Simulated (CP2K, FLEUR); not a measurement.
A CP2K input for a self-consistent single point of Li₃Au (P1, 4 atoms in the cell) (DFT PBEsol, GPW, DZVP-MOLOPT-SR-GTH basis, GTH-PBE potentials (GTH_POTENTIALS)):

```
&GLOBAL
  PROJECT calc
  RUN_TYPE ENERGY_FORCE
  PRINT_LEVEL LOW
&END GLOBAL
&FORCE_EVAL
  METHOD Quickstep
  STRESS_TENSOR ANALYTICAL
  &DFT
    BASIS_SET_FILE_NAME BASIS_MOLOPT
    POTENTIAL_FILE_NAME GTH_POTENTIALS
    &QS
      METHOD GPW
      EPS_DEFAULT 1E-10
    &END QS
    &MGRID
      CUTOFF 500
      REL_CUTOFF 40
      NGRIDS 5
    &END MGRID
    &SCF
      SCF_GUESS ATOMIC
      EPS_SCF 1E-6
      MAX_SCF 100
      ADDED_MOS 5
      &DIAGONALIZATION
        ALGORITHM STANDARD
      &END DIAGONALIZATION
      &MIXING
        METHOD BROYDEN_MIXING
        ALPHA 0.2
        NBUFFER 10
        BETA 1.5
      &END MIXING
      &SMEAR ON
        METHOD GAUSSIAN
        SIGMA [eV] 0.1
      &END SMEAR
    &END SCF
    &KPOINTS
      SCHEME MACDONALD 7 7 8 0 0 0.0625
    &END KPOINTS
    &XC
      &XC_FUNCTIONAL
        &PBE
          PARAMETRIZATION PBESOL
        &END PBE
      &END XC_FUNCTIONAL
    &END XC
    &PRINT
      &MO
        EIGENVALUES T
        OCCUPATION_NUMBERS T
        NDIGITS 8
        FILENAME mo
        &EACH
          QS_SCF 0
        &END EACH
        ADD_LAST NUMERIC
      &END MO
      &MULLIKEN OFF
      &END MULLIKEN
    &END PRINT
  &END DFT
  &SUBSYS
    &CELL
      ABC 4.76003000 4.76003102 4.76003061
      ALPHA_BETA_GAMMA 129.61789412 129.61789398 74.01837339
      PERIODIC XYZ
    &END CELL
    &COORD
      SCALED
      Li       0.74564600     0.25446400     0.48761200
      Li       0.25162500     0.74332500     0.51199500
      Li       0.51140100     0.48652700    -0.00891300
      Au      -0.00867200     0.01568400     0.00930600
    &END COORD
    &KIND Li
      BASIS_SET DZVP-MOLOPT-SR-GTH-q3
      POTENTIAL GTH-PBE-q3
    &END KIND
    &KIND Au
      BASIS_SET DZVP-MOLOPT-SR-GTH-q11
      POTENTIAL GTH-PBE-q11
    &END KIND
  &END SUBSYS
  &PRINT
    &FORCES ON
    &END FORCES
    &STRESS_TENSOR ON
    &END STRESS_TENSOR
  &END PRINT
&END FORCE_EVAL
```

Q: Translate this input to FLEUR.

A: One input that does it (others would too):

Input of the input generator:

```
scf Li3Au
&input film=f /
-2.0260500000 2.0260500000 3.8010700000
2.0260500000 -2.0260500000 3.8010700000
2.0260500000 2.0260500000 -3.8010700000
1.8897261246
1.0 1.0 1.0

4
3 0.7456460000 0.2544640000 0.4876120000
3 0.2516250000 0.7433250000 0.5119950000
3 0.5114010000 0.4865270000 -0.0089130000
79 -0.0086720000 0.0156840000 0.0093060000

&comp jspins=1 /
&exco xctyp='PBEs' /
&kpt div1=7 div2=7 div3=8 gamma=t /
&end /
```

```xml
<?xml version="1.0" encoding="UTF-8" standalone="no"?>
<fleurInput fleurInputVersion="0.39">
   <comment>
      scf Li3Au                                                                                           
   </comment>
   <calculationSetup>
      <cutoffs Kmax="3.8" Gmax="15.2" GmaxXC="15.2" numbands="0"/>
      <scfLoop itmax="100" minDistance="0.00001" maxIterBroyd="40" imix="Anderson" alpha="0.05" precondParam="0.0" spinf="2.0"/>
      <coreElectrons ctail="T" frcor="F" kcrel="0" coretail_lmax="0"/>
      <xcFunctional name="PBEs" relativisticCorrections="F"/>
      <magnetism jspins="1"/>
      <soc l_soc="F" theta="0.0" phi="0.0" spav="F"/>
      <expertModes spex="0" secvar="F"/>
      <geometryOptimization l_f="T" forcealpha="1.0" forcemix="BFGS" epsdisp="0.00001" epsforce="0.00001"/>
      <ldaU l_linMix="F" mixParam="0.05" spinf="1.0"/>
   </calculationSetup>
   <cell>
      <bzIntegration valenceElectrons="20.0" mode="gauss" fermiSmearingEnergy="0.00367493">
         <kPointListSelection listName="default-1"/>
         <!-- k-points included here -->
         <xi:include xmlns:xi="http://www.w3.org/2001/XInclude" href="kpts.xml"> </xi:include>
      </bzIntegration>
      <!-- symmetry operations included here -->
      <xi:include xmlns:xi="http://www.w3.org/2001/XInclude" href="sym.xml"> </xi:include>
      <bulkLattice scale="1.0">
         <bravaisMatrix>
            <row-1>   -3.8286796147458300     3.8286796147458300     7.1829812804333217</row-1>
            <row-2>    3.8286796147458300    -3.8286796147458300     7.1829812804333217</row-2>
            <row-3>    3.8286796147458300     3.8286796147458300    -7.1829812804333217</row-3>
         </bravaisMatrix>
      </bulkLattice>
   </cell>
   <atomSpecies>
      <species name="Lithium (Li)" element="Li" atomicNumber="3">
         <mtSphere radius="1.68" gridPoints="593" logIncrement="0.016"/>
         <atomicCutoffs lmax="6" lnonsphr="4"/>
         <electronConfig flipSpins="F">
            <coreConfig>(1s1/2)</coreConfig>
            <valenceConfig>(2s1/2)</valenceConfig>
            <stateOccupation state="(2s1/2)" spinUp="0.5" spinDown="0.5"/>
         </electronConfig>
         <energyParameters s="2" p="2" d="3" f="4"/>
      </species>
      <species name="Gold (Au)" element="Au" atomicNumber="79">
         <mtSphere radius="2.63" gridPoints="925" logIncrement="0.015"/>
         <atomicCutoffs lmax="10" lnonsphr="8"/>
         <electronConfig flipSpins="F">
            <coreConfig>(1s1/2) (2s1/2) (2p1/2) (2p3/2) (3s1/2) (3p1/2) (3p3/2) (4s1/2) (3d3/2) (3d5/2) (4p1/2) (4p3/2) (5s1/2) (4d3/2) (4d5/2) (4f5/2) (4f7/2)</coreConfig>
            <valenceConfig>(5p1/2) (5p3/2) (6s1/2) (5d3/2) (5d5/2)</valenceConfig>
            <stateOccupation state="(6s1/2)" spinUp="0.5" spinDown="0.5"/>
         </electronConfig>
         <energyParameters s="6" p="6" d="5" f="5"/>
         <lo type="SCLO" l="1" n="5" eDeriv="0"/>
         <lo type="HELO" l="2" n="6" eDeriv="0"/>
      </species>
   </atomSpecies>
   <atomGroups>
      <atomGroup species="Lithium (Li)">
         <relPos label="                   1">-.2543540000 .2544640000 .4876120000</relPos>
         <force calculate="T" relaxXYZ="TTT"/>
      </atomGroup>
      <atomGroup species="Lithium (Li)">
         <relPos label="                   2">.2516250000 -.2566750000 -.4880050000</relPos>
         <force calculate="T" relaxXYZ="TTT"/>
      </atomGroup>
      <atomGroup species="Lithium (Li)">
         <relPos label="                   3">-.4885990000 .4865270000 -.0089130000</relPos>
         <force calculate="T" relaxXYZ="TTT"/>
      </atomGroup>
      <atomGroup species="Gold (Au)">
         <relPos label="                   4">-.0086720000 .0156840000 .0093060000</relPos>
         <force calculate="T" relaxXYZ="TTT"/>
      </atomGroup>
   </atomGroups>
   <output dos="F" band="F" slice="F">
      <checks vchk="F" cdinf="F"/>
      <bandDOS minEnergy="-.5*Htr" maxEnergy="0.5*Htr" sigma="0.015" storeEVData="T"/>
      <vacuumDOS vacdos="F" integ="F" star="F" nstars="0" locx1="0.0" locy1="0.0" locx2="0.0" locy2="0.0" nstm="0" tworkf="0.0"/>
      <unfoldingBand unfoldBand="F" supercellX="1" supercellY="1" supercellZ="1"/>
      <plotting iplot="0" polar="F">
         <plot TwoD="T" vec1="  1.0  0.0  0.0" vec2="  0.0  1.0  0.0" vec3="  0.0  0.0  1.0" zero="  0.0  0.0  0.0" file="plot"/>
      </plotting>
      <chargeDensitySlicing numkpt="0" minEigenval="0.0" maxEigenval="0.0" nnne="0" pallst="F"/>
      <specialOutput eonly="F"/>
      <magneticCircularDichroism mcd="F" energyLo="-10.0" energyUp="0.0"/>
   </output>
  <!-- We include the file relax.xml here to enable relaxations (see documentation) -->
  <xi:include xmlns:xi="http://www.w3.org/2001/XInclude" href="relax.xml"> <xi:fallback/> </xi:include>
</fleurInput>
```

Basis, cutoffs, solver keys and any potentials are the target program's own. This input uses DFT, PBEsol, all-electron FLAPW (FLEUR), scalar-relativistic valence.

The starting cell comes from a database of computed structures (which also holds hypothetical and non-ambient phases and stackings), without a prior relaxation at this level. Its atoms were displaced at random from the sites of space group no. 139.
